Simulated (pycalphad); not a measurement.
## Phase fractions of Al-3.546Ti (wt.%)

CALPHAD calculation (pycalphad, COST 507 light-alloy database (1999)), 1 atm. The database dates from 1999; later assessments differ in places, in temperatures and in the compounds included. Amounts are mole fractions of atoms.

| T (K) | LIQUID | AL3M_D022 | FCC_A1 |
|---|---|---|---|
| 1325 | 1.000 | - | - |
| 1275 | ? | ? | - |
| 1225 | 0.962 | 0.038 | - |
| 1175 | 0.947 | 0.053 | - |
| 1125 | 0.937 | 0.063 | - |
| 1075 | 0.930 | 0.070 | - |
| 1025 | 0.926 | 0.074 | - |
| 975 | 0.923 | 0.077 | - |
| 925 | - | ? | ? |
| 875 | - | 0.062 | 0.938 |
| 825 | - | 0.067 | 0.933 |
| 775 | - | 0.071 | 0.929 |
| 725 | - | 0.074 | 0.926 |
| 675 | - | 0.077 | 0.923 |
| 625 | - | 0.079 | 0.921 |
| 575 | - | 0.080 | 0.920 |
| 525 | - | 0.081 | 0.919 |

### Question
Fill in the missing entries.

### Answer

- 1275, LIQUID: 0.982
- 1275, AL3M_D022: 0.018
- 925, AL3M_D022: 0.055
- 925, FCC_A1: 0.945

Database names, with the compositions (at.%) that they take in these runs: AL3M_D022: Al 75 Ti 25. FCC_A1 is fcc.
